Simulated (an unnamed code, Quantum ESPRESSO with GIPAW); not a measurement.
# Mg3H4O5: reducing one 1H shielding tensor by hand

A GIPAW calculation (PBEsol, plane-wave PAW, Quantum ESPRESSO with GIPAW in a patched development version; no macroscopic shape term) gives this shielding tensor, in ppm and Cartesian axes, for one H site of Mg3H4O5 (atom 9; bound to O; site symmetry 3m):

```
     15.602        0.000        0.000
      0.000       15.602        0.000
      0.000        0.000       34.030
```

The cell is the P-3m1 form of a database entry, atoms relaxed, static and at 0 K.

To turn shieldings into shifts, lines fitted to measured solids are used. 1H: δ = (29.71 − σ) / 1.204, zero at TMS, fitted to 11 measured values, from Ca(BH4)2, Ca(OH)2, CsH2PO4, LiBH4, LiH, MgH2, NaH, NaOH and NH4H2PO4, with a scatter of 0.61 ppm r.m.s., with σ taken with the shape term of a sphere (8.1 ppm here). Kinds of site that fitted badly were split off after the misses were seen, so the scatter is that of the points kept.

**Task.** Find the isotropic shielding, the principal values, span and skew, and the reduced anisotropy and asymmetry, and turn them into shifts.

1. The isotropic value is a third of the trace: (15.602 + 15.602 + 34.030) / 3 = 21.74 ppm.

2. Line positions depend to first order on the symmetric part alone, (σ + σᵀ)/2, which here differs from the tensor by rounding at most. Less the isotropic value it is

```
     -6.143        0.000        0.000
      0.000       -6.143        0.000
      0.000        0.000       12.285
```

3. For this traceless matrix D, let p = tr(D²)/6 = 37.73 and q = det(D)/2 = 231.8. With φ = arccos(q / p^(3/2)) / 3 = 0.00°, the eigenvalues are 2√p cos(φ + 120°·m): 12.29, -6.14 and -6.14. So σ11 = 15.60, σ22 = 15.60 and σ33 = 34.03 ppm.

4. Span Ω = σ33 − σ11 = 18.43 ppm. Skew κ = 3(σ_iso − σ22)/Ω = 1.00.

5. In the Haeberlen order, zz is the value farthest from σ_iso (34.03), yy the nearest (15.60). The reduced anisotropy is σ_zz − σ_iso = 12.29 ppm and η = (σ_yy − σ_xx)/(σ_zz − σ_iso) = 0.00. η = 0 and κ = ±1 follow from the axis through the site.

6. On the shift scale δ = (29.71 − σ − 8.05) / 1.204: δ_iso = -0.07 ppm, δ11 = 5.03, δ22 = 5.03, δ33 = -10.27 ppm. From the shielding alone, a static powder pattern of a rigid site has its edges at δ11 and δ33 and its peak at δ22; dipolar couplings among these abundant spins would blur it. The line's scatter, 0.61 ppm, is the least error to expect on δ_iso. The slope was fitted to isotropic values, so its use on principal values is an assumption. The sphere's term is a rough estimate taken as isotropic; its anisotropy can move the principal values by a few ppm, most in hexagonal and trigonal cells, where this build's susceptibility is unreliable.

Wall times in the study that this comes from, which may hold more runs than are used here (Mg3H4O5, 12 atoms), on shared hosts:

| program | run | level | k-mesh | cutoff | hardware | runs | wall time |
| --- | --- | --- | --- | --- | --- | --- | --- |
| unnamed code | SCF and fields at the nuclei | PBEsol | 6×6×2 | 420 eV | 4 threads of Arm Neoverse V1 | 1 | 2 s |
| unnamed code | relaxation of atoms | PBEsol-D3(BJ) | 7×7×2 | 420 eV | 4 threads of Arm Neoverse V1 | 1 | 4.2 s |
| unnamed code | SCF and fields at the nuclei | PBEsol | 7×7×2 | 420 eV | 4 threads of Arm Neoverse V1 | 1 | 1.5 s |

Each time is that of one step. Some steps read the files of earlier runs, which need not all be listed here.

[Banner, clock, file and message-heading lines were taken out of the pw.x and gipaw.x logs.]

[Logs are printed without paths, hosts, clocks, repeated set-up lines and the standing remarks that a program may print on its own settings, such as how far it seeks lower states.]

[Hosts, paths, dates, database ids (printed as entryN), source tags and the programs' standing remarks are cut or masked in the printed files.]

[This study's Quantum ESPRESSO runs used a patched development version (8.0dev).]
